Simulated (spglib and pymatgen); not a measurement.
# LiZn3 in Fm-3m

Space group Fm-3m (No. 225); a = b = c = 6.0222 Å, α = β = γ = 90.00°

```json
[
 {"atom": "Li", "site": "4a", "symmetry": "m-3m", "x": "0.0000", "y": "0.0000", "z": "0.0000"},
 {"atom": "Zn", "site": "8c", "symmetry": "-43m", "x": "0.2500", "y": "0.2500", "z": "0.2500"},
 {"atom": "Zn", "site": "4b", "symmetry": "m-3m", "x": "0.5000", "y": "0.5000", "z": "0.5000"}
]
```

Question: What layers does a cut along (110) meet, and what is the surface unit cell?

Answer: Surface mesh 4.258 Å × 6.022 Å, angle 90.0°, area 25.64 Å². The stacking repeats (up to a lateral shift) every 2.129 Å. Layers (atoms within 0.1 Å grouped), per mesh:

| layer | height (Å) | atoms | gap to next (Å) |
|---|---|---|---|
| 1 | 0.00 | Li Zn3 | 2.13 |

The structure is the DFT-relaxed one (GGA, GGA+U or r2SCAN) of Materials Project entry mp-865907. By spglib and pymatgen, symprec 0.01 Å.
